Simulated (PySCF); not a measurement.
Gas-phase reaction: H₂SiNH + SiH₂ ⇌ NH₃ + 2 SiH

Energies from PySCF, thermal terms from the rigid-rotor harmonic-oscillator model, ideal gas at 1 bar. † marks an energy on the PBE0/def2-TZVP geometry and frequencies. MP2 freezes the core. Open shells (unrestricted): SiH (multiplicity 2); the rest are closed-shell singlets. Spin-orbit splitting is ignored; it lowers the true energy and changes the entropy of SiH. B3LYP is the form with VWN-RPA correlation. H₂SiNH: computed as isolated molecules; such fragments, hydroxides, amides, oligomers or adducts are transient or little studied in the gas. MP2 isn't extrapolated to the basis-set limit.

LDA/def2-TZVP† gives ΔH°(298 K) = 311 kJ.

Problem. What do MP2/def2-TZVPP†, B3LYP/def2-TZVP†, BLYP/def2-TZVP† give?

Solution. MP2/def2-TZVPP†: 277 kJ; B3LYP/def2-TZVP†: 251 kJ; BLYP/def2-TZVP†: 257 kJ. For scale, ΔH°(298 K) is 311 kJ at this level, 270 kJ at ωB97M-V/def2-TZVP†, and runs from 135 to 495 kJ over the 20 levels computed.
